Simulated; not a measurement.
Relaxations of different proposals for one formula. [Al(Me)2(NH3)]+. Multiplicity 1 throughout.

Start A:

```xyz
13

Al     0.0042     0.4301     0.1165
C      1.4843     1.0676    -1.0045
H      2.3994     0.4798    -0.8564
H      1.7387     2.1115    -0.7902
H      1.2431     1.0180    -2.0754
C     -1.4545     0.5698     1.4240
H     -2.2381     1.2686     1.1002
H     -1.0997     0.9155     2.4000
H     -1.9398    -0.3991     1.6023
N     -0.0340    -1.5804    -0.4095
H      0.5734    -2.1380     0.1958
H      0.2892    -1.7467    -1.3664
H     -0.9662    -1.9966    -0.3361
```
Charge +1, spin multiplicity 1.

Method: PBE0/def2-TZVP, restricted.

|  | start | first stationary point | final structure | point group; torsions C2-Al1-C6-H7, C2-Al1-N10-H11 (°) | ΔE (kcal/mol) |
|---|---|---|---|---|---|
| A | torsions set: C2-Al1-C6-H7 = 60 deg, C2-Al1-N10-H11 = 90 deg | minimum | same bonds | C1; 115, 94 | 0.0 |
| B | reference geometry (rough xTB geometry) | very flat minimum | same bonds | C1; 125, -96 | 0.0 |
| C | torsions set: C2-Al1-C6-H7 = -60 deg, C2-Al1-N10-H11 = 180 deg | very flat minimum | same bonds | C1; -7, -160 | 0.0 |
| D | flat 2D drawing taken as the geometry | minimum | same bonds | Cs; 116, 90 | 0.0 |
| E | torsions set: C2-Al1-C6-H7 = -60 deg, C2-Al1-N10-H11 = 60 deg | very flat minimum | same bonds | C1; -6, 83 | 0.0 |

ΔE is the electronic energy of the final structure above the lowest one found. Bonds are judged by distance (1.2 times the sum of covalent radii, 1.32 for bridging hydrogen, 1.5 where pieces are held stiffly; atoms across a flat four-ring of two O, N, S or halogen bridges, and doubly bridged s-block atoms, are not joined). A few starts can't show that the lowest structure is among them.
D: The run left the plane of its flat start without a push: numerical noise or an electronic solution of lower symmetry broke it.
